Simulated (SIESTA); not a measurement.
# SIESTA run on Zr₃B (P1, 4 atoms in the cell): self-consistent single point

Method of the run: SIESTA 5.4.2 with GGA PBEsol, numerical atomic orbitals DZP, PseudoDojo PBEsol standard norm-conserving potentials (rewritten from UPF to PSML).

Input as run:

```
# files in the folder: B.psml Zr.psml (PseudoDojo PBEsol standard)
SystemName  Zr3B
SystemLabel siesta

NumberOfAtoms                4
NumberOfSpecies              2
%block ChemicalSpeciesLabel
  1 5 B
  2 40 Zr
%endblock ChemicalSpeciesLabel
LatticeConstant              1.0 Ang
%block LatticeVectors
     0.000000000    3.767627000    3.767627000
     3.767627000    0.000000000    3.767627000
     3.767627000    3.767627000    0.000000000
%endblock LatticeVectors
AtomicCoordinatesFormat      Ang
%block AtomicCoordinatesAndAtomicSpecies
     0.000116796   -0.023562739    0.023973411  1
     3.780154360    3.772359140    3.783741141  2
     1.864206769    1.885320551    1.868192918  2
     5.658399307    5.668764049    5.626969763  2
%endblock AtomicCoordinatesAndAtomicSpecies

XC.functional                GGA
XC.authors                   PBEsol
PAO.BasisSize                DZP
PAO.EnergyShift              0.01 Ry
MeshCutoff                   350 Ry
%block kgrid.MonkhorstPack
    4   0   0  0.0
    0   4   0  0.0
    0   0   4  0.0
%endblock kgrid.MonkhorstPack
OccupationFunction           FD
ElectronicTemperature        1160.45 K

MaxSCFIterations             150
SCF.Mixer.Method             Pulay
SCF.Mixer.Weight             0.2
SCF.Mixer.History            8
SCF.DM.Tolerance             1.0E-05
Diag.ParallelOverK           true
WriteForces                  true
Charge.Mulliken              end
```

Output, abridged:

```
reinit: Reading from file input.fdf

reinit: System Name: Zr3B
reinit: System Label: siesta

coor:   Atomic-coordinates input format  =     Cartesian coordinates
coor:                                          (in Angstroms)

siesta: Atomic coordinates (Bohr) and species
siesta:      0.00022  -0.04453   0.04530  1        1
siesta:      7.14346   7.12873   7.15023  2        2
siesta:      3.52284   3.56274   3.53037  2        3
siesta:     10.69282  10.71241  10.63343  2        4

siesta: System type = bulk

initatomlists: Number of atoms, orbitals, and projectors:      4    70    62

siesta: ******************** Simulation parameters ****************************
redata: Spin configuration                          = none
redata: Time-Reversal Symmetry                      = T
redata: Number of Atomic Species                    =        2
redata: Mesh Cutoff                                 =   350.0000 Ry
redata: Net charge of the system                    =     0.0000 |e|
redata: Min. number of SCF Iter                     =        0
redata: Max. number of SCF Iter                     =      150
redata: SCF convergence failure will abort job
redata: SCF mix quantity                            = Hamiltonian
redata: Mix DM or H after convergence               =   F
redata: Recompute H after scf cycle                 =   F
redata: Mix DM in first SCF step                    =   T
redata: No kicks to SCF
redata: DM Mixing Weight for Kicks                  =     0.5000
redata: Require Harris convergence for SCF          =   F
redata: Harris energy tolerance for SCF             =     0.000100 eV
redata: Require DM convergence for SCF              =   T
redata: DM tolerance for SCF                        =     0.000010
redata: Require EDM convergence for SCF             =   F
redata: EDM tolerance for SCF                       =     0.001000 eV
redata: Require H convergence for SCF               =   T
   [... lines left out ...]
diag: Parallel distribution                         =     1 x     1
diag: Used triangular part                          = Lower
diag: Absolute tolerance                            =  0.100E-15
diag: Orthogonalization factor                      =  0.100E-05
diag: Memory factor                                 =  1.0000

superc: Internal auxiliary supercell:     5 x     5 x     5  =     125
superc: Number of atoms, orbitals, and projectors:    500   8750   7750

                        Single-point calculation

superc: Internal auxiliary supercell:     5 x     5 x     5  =     125
superc: Number of atoms, orbitals, and projectors:    500   8750   7750

outcell: Unit cell vectors (Ang):
        0.000000    3.767627    3.767627
        3.767627    0.000000    3.767627
        3.767627    3.767627    0.000000

outcell: Cell vector modules (Ang)   :    5.328229    5.328229    5.328229
outcell: Cell angles (23,13,12) (deg):     60.0000     60.0000     60.0000
outcell: Cell volume (Ang**3)        :    106.9630
new_DM -- step:     1
Initializing Density Matrix...

Attempting to read DM from file... Failed...
DM filled with atomic data:

InitMesh: MESH = 50 x 50 x 50 = 125000
InitMesh: Mesh cutoff (required, used) =   350.000   365.063 Ry

stepf: Fermi-Dirac step function
        iscf     Eharris(eV)        E_KS(eV)     FreeEng(eV)     dDmax    Ef(eV) dHmax(eV)
   scf:    1    -4195.832895    -4199.975931    -4200.208339  1.489562 -4.031994  6.147887
   scf:    2    -4203.457685    -4202.215436    -4202.458135  0.202126 -4.331842  2.774993
   scf:    3    -4202.864405    -4202.592931    -4202.840518  0.071273 -4.537917  1.292398
   scf:    4    -4202.792607    -4202.720761    -4202.968736  0.052504 -4.729555  0.218475
   scf:    5    -4202.727316    -4202.725554    -4202.973582  0.007910 -4.733982  0.035258
   scf:    6    -4202.725104    -4202.725506    -4202.973610  0.002535 -4.737669  0.036020
   scf:    7    -4202.725646    -4202.725584    -4202.973691  0.000669 -4.737063  0.023117
   scf:    8    -4202.725204    -4202.725510    -4202.973637  0.002726 -4.734766  0.031285
   scf:    9    -4202.725603    -4202.725592    -4202.973745  0.001227 -4.736374  0.003356
   scf:   10    -4202.725596    -4202.725594    -4202.973746  0.000093 -4.736563  0.001050
   scf:   11    -4202.725587    -4202.725590    -4202.973746  0.000033 -4.736629  0.000105
   scf:   12    -4202.725590    -4202.725590    -4202.973746  0.000010 -4.736643  0.000079
SCF Convergence by DM+H criterion
max |DM_out - DM_in|         :     0.0000096651
max |H_out - H_in|      (eV) :     0.0000792698
SCF cycle converged after 12 iterations

Using DM_out to compute the final energy and forces

siesta: E_KS(eV) =            -4202.7256

siesta: E_KS - E_eggbox =     -4202.7256

siesta: Atomic forces (eV/Ang):
     1    0.010863   -0.057647    0.073624
     2   -0.019738    0.010251   -0.043442
     3   -0.014267    0.007223   -0.005732
     4    0.022640    0.036147   -0.021244
   Tot   -0.000503   -0.004026    0.003206
   Max    0.073624
   Res    0.033915    sqrt( Sum f_i^2 / 3N )
   Max    0.073624    constrained

Stress tensor Voigt[x,y,z,yz,xz,xy] (kbar):      225.10      225.05      224.99        1.07        0.56       -0.36
(Free)E + p*V (eV/cell)    -4217.9980
Target enthalpy (eV/cell)    -4202.9737

siesta: Program's energy decomposition (eV):
siesta: Ebs     =      -995.190174
siesta: Eions   =      6515.380426
siesta: Ena     =      1456.412576
siesta: Ekin    =      1194.479808
siesta: Enl     =       424.215530
siesta: Eso     =         0.000000
siesta: Edftu   =         0.000000
siesta: DEna    =        65.524396
siesta: DUscf   =         1.438844
siesta: DUext   =         0.000000
siesta: Ex      =      -762.077581
siesta: Ec      =       -67.338738
siesta: Exc     =      -829.416318
siesta: Eharris =     -4202.725590
siesta: Etot    =     -4202.725590
siesta: FreeEng =     -4202.973746

siesta: Atomic forces (eV/Ang):
siesta:      1    0.010863   -0.057647    0.073624
siesta:      2   -0.019738    0.010251   -0.043442
siesta:      3   -0.014267    0.007223   -0.005732
siesta:      4    0.022640    0.036147   -0.021244
siesta: ----------------------------------------
siesta:    Tot   -0.000503   -0.004026    0.003206

siesta: Stress tensor (static) (eV/Ang**3):
siesta:     0.140496   -0.000225    0.000351
siesta:    -0.000225    0.140463    0.000667
siesta:     0.000351    0.000667    0.140428

siesta: Cell volume =        106.963030 Ang**3

siesta: Pressure (static):
siesta:                Solid            Molecule  Units
   [... lines left out ...]
siesta:        -225.04578886       -225.02748846  kBar
   [... lines left out ...]

mulliken: Atomic and Orbital Populations:

Species: B
Atom  Qatom  Qorb
               2s      2s      2py     2pz     2px     2py     2pz     2px
               3Pdxy   3Pdyz   3Pdz2   3Pdxz   3Pdx2-y2
   1  3.147   1.215   0.115   0.535   0.535   0.535   0.050   0.050   0.050
              0.011   0.011   0.014   0.011   0.014

Species: Zr
Atom  Qatom  Qorb
               4s      5s      5s      4py     4pz     4px     5py     5pz
               5px     4dxy    4dyz    4dz2    4dxz    4dx2-y2 4dxy    4dyz
               4dz2    4dxz    4dx2-y2
   2 12.147   1.918   0.665   0.112   1.981   1.981   1.981   0.260   0.260
              0.260   0.703   0.702   0.385   0.702   0.386  -0.018  -0.018

             -0.046  -0.018  -0.046
   3 11.853   1.962   0.558   0.077   1.988   1.988   1.988   0.306   0.307
              0.306   0.418   0.418   0.498   0.418   0.498   0.028   0.028

              0.018   0.028   0.018
   4 11.853   1.962   0.557   0.077   1.988   1.988   1.988   0.306   0.307
              0.306   0.419   0.418   0.498   0.418   0.498   0.028   0.028

              0.018   0.028   0.018

mulliken: Qtot =       39.000

Mulliken Atomic Populations:
Atom #   charge [q] valence [e]  Species
     1    -0.147215    3.147215  B
     2    -0.147117   12.147117  Zr
     3     0.147151   11.852849  Zr
     4     0.147181   11.852819  Zr
 Total    -0.000000
```

The run converged in 12 iterations.

The starting cell was generated: these elements placed on a structure prototype, without a prior relaxation; it need not be a known phase or ordering of this composition. Its atoms were displaced at random from the sites of space group no. 225. Values carry the incompleteness of an atom-centred basis. With a pressure of about -23 GPa the cell is away from its equilibrium volume at this level.
